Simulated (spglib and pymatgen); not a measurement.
TmMn$_{12}$ structure problem

```cif
data_Mn24Tm2
_chemical_formula_sum 'Tm2 Mn24'
_space_group_name_H-M_alt 'I4/mmm'
_space_group_IT_number 139
_space_group_name_Hall '-I 4 2'
_cell_length_a 8.29577
_cell_length_b 8.29577
_cell_length_c 4.62506
_cell_angle_alpha 90.000
_cell_angle_beta 90.000
_cell_angle_gamma 90.000
loop_
_atom_site_label
_atom_site_type_symbol
_atom_site_symmetry_multiplicity
_atom_site_Wyckoff_symbol
_atom_site_fract_x
_atom_site_fract_y
_atom_site_fract_z
_atom_site_occupancy
Tm1 Tm 2 a 0.00000 0.00000 0.00000 1
Mn1 Mn 8 f 0.25000 0.25000 0.25000 1
Mn2 Mn 8 i 0.00000 0.36157 0.00000 1
Mn3 Mn 8 j 0.00000 0.22612 0.50000 1
```

Compute the powder pattern for neutron radiation (λ = 1.5401 Å).

Simulated powder pattern, neutron, λ = 1.5401 Å (kinematic, ideal powder, no thermal factors, coherent scattering alone; the 30 strongest lines at most, above 1 %, up to 2θ = 90°):

```tsv
2θ (°)	d (Å)	I/Imax (%)	hkl
15.09	5.866	66	(110)
21.40	4.148	38	(200)
21.98	4.040	51	(101)
30.44	2.933	6.5	(220)
30.86	2.894	16	(211)
34.14	2.623	7.6	(310)
41.95	2.151	19	(112)
43.59	2.074	20	(400)
43.90	2.060	12	(321)
44.82	2.020	17	(202)
49.05	1.855	68	(420)
49.34	1.845	94	(411)
50.18	1.816	100	(222)
52.71	1.735	7.1	(312)
59.09	1.562	16	(431)+(501)
61.07	1.516	8.2	(103)
73.92	1.281	5.4	(323)
76.23	1.248	37	(541)
76.89	1.238	20	(442)
77.99	1.224	48	(413)
80.27	1.195	8.0	(631)
80.92	1.187	16	(602)
82.05	1.173	21	(710)+(550)
83.52	1.156	12	(004)
84.04	1.150	19	(640)
84.90	1.141	64	(622)
85.50	1.134	6.7	(114)
85.97	1.129	10	(433)+(503)
87.48	1.114	7.5	(204)
89.97	1.089	9.6	(730)
```

Structure: Materials Project mp-980811, relaxed with DFT. (spglib and pymatgen; tolerance 0.01 Å.)
